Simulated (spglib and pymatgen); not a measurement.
Film: Ta5Ga3, I4/mcm (No. 140), a = b = 10.2065 Å, c = 5.1070 Å, α = β = γ = 90.00°.

Substrate: Pt, Fm-3m (No. 225), a = b = c = 3.9432 Å, α = β = γ = 90.00°; face (111).

Q: Find a small coincidence cell for low-index faces of Ta5Ga3 on Pt (111), and its misfit.

A: This is not unique; one that fits is lattice matching after Zur and McGill, cells up to 250 Å², about 3 % in length and 1 % in angle, strain as put on the film; geometry alone, chemistry at the interface ignored.

| film face | film meshes | substrate meshes | area (Å²) | side 1 (Å) | side 2 (Å) | angle (°) | strain 1 (%) | strain 2 (%) |
|---|---|---|---|---|---|---|---|---|
| (001) | none | – | – | – | – | – | – | – |
| (100) | none | – | – | – | – | – | – | – |
| (110) | 5 | 27 | 181.8 | 14.49 | 14.49 | 60.0 | +0.4 | -1.2 |
| (101) | 4 | 36 | 242.4 | 15.52 | 16.73 | 68.9 | +1.4 | +2.4 |

Pt: Structure: Materials Project mp-126, relaxed with DFT.

The structure is the DFT-relaxed one (GGA, GGA+U or r2SCAN) of Materials Project entry mp-568376. (spglib and pymatgen; tolerance 0.01 Å.)
